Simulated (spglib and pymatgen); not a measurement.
Data:

```xyz
8
Lattice="4.9459 -1.4874 0.0000 4.9459 1.4874 0.0000 -0.8924 0.0000 5.0745" Properties=species:S:1:pos:R:3 pbc="T T T"
Li     6.7430     0.0000     3.7996
Li     2.2565     0.0000     1.2749
Cr    -0.4462     0.0000     2.5372
Fe     4.9459     0.0000     0.0000
O      0.3542     0.0000     4.4138
O      8.6453     0.0000     0.6606
O      5.7295     0.0000     1.8895
O      3.2699     0.0000     3.1850
```

Question: Determine the space group and list the independent atoms.

Answer: Monoclinic, point group 2/m, Pearson symbol mS16; the primitive cell holds 8 atoms. Sites, in one of the equivalent choices of origin:

Space group C2/m (No. 12); a = 9.892 Å, b = 2.975 Å, c = 5.152 Å, α = γ = 90.00°, β = 99.97°

```
atom  site  symmetry       x       y       z
----  ----  --------  ------  ------  ------
Li      4i         m  0.2508  0.0000  0.2512
Cr      2c       2/m  0.5000  0.5000  0.5000
Fe      2b       2/m  0.0000  0.5000  0.0000
O       4i         m  0.1143  0.0000  0.8698
O       4i         m  0.1128  0.5000  0.3724
```

Coordinates from mp-768945 of the Materials Project (computed, not measured). By spglib and pymatgen, symprec 0.01 Å.
